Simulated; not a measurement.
Gas-phase reaction (SMILES): F[Si](F)(F)Cl → F atom + F[Si](F)Cl; the F-Si bond at the site shown breaks (other sites are not compared here).

Structures are relaxed separately at B3LYP-D3(BJ)/def2-TZVP. Cores are frozen in the correlated levels unless marked. UHF or UKS for open shells. Spin-orbit coupling is left out. No relativistic terms. CBS(X,Y): correlation extrapolated as X^-3; Hartree-Fock from the larger set. The bracket is a focal-point correction in the basis named. Thermal terms are rigid-rotor harmonic-oscillator values from B3LYP-D3(BJ) frequencies at 298.15 K and 1 atm. 1 Eh = 627.5095 kcal/mol. Atoms have translation alone.

| species | E, RI-MP2/CBS(cc-pV(T+d)Z,cc-pV(Q+d)Z)+[CCSD(T)-MP2]/cc-pV(T+d)Z (Eh) | E, PBE0-D4/def2-TZVPD (unnamed code + dftd4) (Eh) | H - E (Eh) |
|---|---|---|---|
| F[Si](F)(F)Cl | -1048.48637 | -1049.09518 | 0.01742 |
| F atom | -99.66587 | -99.67703 | 0.00236 |
| F[Si](F)Cl | -948.55661 | -949.16947 | 0.01263 |

Task: Work out ΔE and ΔH at 298.15 K at the first level, then ΔH at the second.

Result: 
1. ΔE = [(-99.66587) + (-948.55661)] - [(-1048.48637)] = 0.26389 Eh = 165.6 kcal/mol at RI-MP2/CBS(cc-pV(T+d)Z,cc-pV(Q+d)Z)+[CCSD(T)-MP2]/cc-pV(T+d)Z.
2. The terms H - E add up to -0.00243 Eh, so ΔH = (0.26389 + (-0.00243))×627.5095 = 164.1 kcal/mol.
3. At PBE0-D4/def2-TZVPD the same steps give ΔE = 156.0 and ΔH = 154.5 kcal/mol, a shift of -9.6 from the first level.
4. These values are not checked against measurement here, since the tables used lack a sound gas-phase enthalpy of formation for at least one species.
